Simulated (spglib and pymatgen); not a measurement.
Zr2AlFe3 in R-3m

Space group R-3m, hexagonal axes (No. 166); a = 5.0306 Å, b = 5.0306 Å, c = 12.5868 Å, α = 90.00°, β = 90.00°, γ = 120.00°

| atom | site | symmetry | x | y | z |
|---|---|---|---|---|---|
| Zr | 6c | 3m | 0.0000 | 0.0000 | 0.1222 |
| Al | 3b | -3m | 0.0000 | 0.0000 | 0.5000 |
| Fe | 9e | .2/m | 0.0000 | 0.5000 | 0.0000 |

The cell is strained by -3 % along [111]; perpendicular directions and fractional coordinates are kept.

Question: Give the symmetry of the changed crystal and its independent sites.

Answer: Triclinic, point group -1 (order 2, from 12), Pearson symbol aP6. (No energy is implied.) Sites in one of the equivalent settings:

Space group P-1 (No. 2); a = 4.966 Å, b = 5.010 Å, c = 5.014 Å, α = 90.98°, β = 119.53°, γ = 119.15°

```json
[
 {"atom": "Zr", "site": "2i", "symmetry": "1", "x": "0.2444", "y": "0.1222", "z": "0.8778"},
 {"atom": "Al", "site": "1g", "symmetry": "-1", "x": "0.0000", "y": "0.5000", "z": "0.5000"},
 {"atom": "Fe", "site": "1h", "symmetry": "-1", "x": "0.5000", "y": "0.5000", "z": "0.5000"},
 {"atom": "Fe", "site": "1c", "symmetry": "-1", "x": "0.0000", "y": "0.5000", "z": "0.0000"},
 {"atom": "Fe", "site": "1f", "symmetry": "-1", "x": "0.5000", "y": "0.0000", "z": "0.5000"}
]
```

Structure: Materials Project mp-1215552, relaxed with DFT. (spglib and pymatgen; tolerance 0.01 Å.)
